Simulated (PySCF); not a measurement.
Gas-phase reaction: Si₂H₅ + HF → SiH₂F + SiH₄

Computed with PySCF and rigid-rotor harmonic-oscillator thermochemistry at 1 bar. † marks an energy on the PBE0/def2-TZVP geometry and frequencies; other levels use their own. 6-31G* has spherical d functions here. Open shells (unrestricted): Si₂H₅ (multiplicity 2), SiH₂F (multiplicity 2); the rest are closed-shell singlets. B3LYP is the form with VWN-RPA correlation. Si₂H₅, SiH₂F: computed as isolated molecules; such fragments, hydroxides, amides, oligomers or adducts are transient or little studied in the gas.

PBE0/def2-TZVP gives ΔH°(298 K) = -99 kJ.

Task: What do B3LYP/6-31G*, PBE0/def2-QZVP†, HF/def2-TZVP† give?

Result: B3LYP/6-31G*: -143 kJ; PBE0/def2-QZVP†: -95 kJ; HF/def2-TZVP†: -142 kJ. For scale, ΔH°(298 K) is -99 kJ at this level, -117 kJ at ωB97M-V/def2-TZVP†, and runs from -215 to -92 kJ over the 20 levels computed († marks an energy on the PBE0/def2-TZVP geometry).
